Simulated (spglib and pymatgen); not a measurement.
Na(LiSi$_{2}$)$_{3}$: a form to analyse

The cell below is in an arbitrary setting: basis, origin, orientation and order of atoms are not standard.

```xyz
40
Lattice="10.9036 5.7444 -13.1272 8.4930 8.5812 -13.8882 15.8615 11.7694 -6.3727" Properties=species:S:1:pos:R:3 pbc="T T T"
Li    15.2071    12.3460   -16.6284
Li    22.8124    15.8505   -18.1703
Li    15.4865    10.7009   -14.1599
Li    25.8195    17.5901   -21.2117
Li    18.9500    13.7126   -13.9045
Li    23.2915    18.4174   -19.6054
Li    17.7630    13.5372   -20.2845
Li    26.2986    20.1570   -22.6468
Li    11.9235     8.9268    -9.4861
Li    30.1610    22.2949   -26.9126
Li    21.3259    15.3113   -24.9583
Li    18.0424    11.8921   -17.8160
Na     4.2596     3.7237    -4.6043
Na     9.7144     6.5995   -11.1639
Na    18.0863    14.7700   -16.7129
Na    23.5351    17.6386   -23.2805
Si    28.0997    20.8844   -25.6410
Si     9.5087     8.2561   -13.8229
Si    20.2077    15.0467   -22.4020
Si     9.5210     7.2727    -8.0415
Si    12.8249    11.2210   -13.2757
Si    20.5315    16.8333   -16.7673
Si    17.4541    12.0951   -15.1953
Si    21.3937    16.4835   -20.8030
Si    15.7861    11.8740   -10.7353
Si    11.8558     7.7546   -13.6414
Si    13.0418     9.1914   -12.0424
Si    13.2277     8.4191   -15.5107
Si    25.3853    18.5840   -25.6175
Si    17.6758    13.4297   -10.9225
Si    21.0112    15.1231   -15.1760
Si    15.7954    12.1430   -19.2491
Si    13.0875    10.7993   -15.6797
Si    20.0218    15.8190   -18.9337
Si     7.8642     5.6541    -8.8269
Si    17.4634    12.3641   -23.7091
Si     6.3227     4.7836    -7.1886
Si    26.9268    19.4545   -27.2558
Si    20.1620    13.4388   -18.7646
Si    23.7408    15.9820   -20.6215
```

Q: Find the space group, the conventional cell and the occupied Wyckoff positions.

A: Orthorhombic, point group mmm, Pearson symbol oP40; the primitive cell holds 40 atoms. Sites, in one of the equivalent choices of origin:

Space group Pnma (No. 62); a = 18.0059 Å, b = 3.7997 Å, c = 10.3201 Å, α = 90.00°, β = 90.00°, γ = 90.00°

| atom | site | symmetry | x | y | z |
|---|---|---|---|---|---|
| Na | 4c | .m. | 0.0755 | 0.2500 | 0.7497 |
| Li | 4c | .m. | 0.4323 | 0.2500 | 0.4845 |
| Li | 4c | .m. | 0.0279 | 0.2500 | 0.4088 |
| Li | 4c | .m. | 0.1874 | 0.2500 | 0.0610 |
| Si | 4c | .m. | 0.1965 | 0.2500 | 0.5226 |
| Si | 4c | .m. | 0.0546 | 0.2500 | 0.1658 |
| Si | 4c | .m. | 0.2952 | 0.2500 | 0.3585 |
| Si | 4c | .m. | 0.1179 | 0.7500 | 0.4961 |
| Si | 4c | .m. | 0.1173 | 0.7500 | 0.2582 |
| Si | 4c | .m. | 0.2491 | 0.2500 | 0.7411 |

The structure is the DFT-relaxed one (GGA, GGA+U or r2SCAN) of Materials Project entry mp-28612. (spglib and pymatgen; tolerance 0.01 Å.)
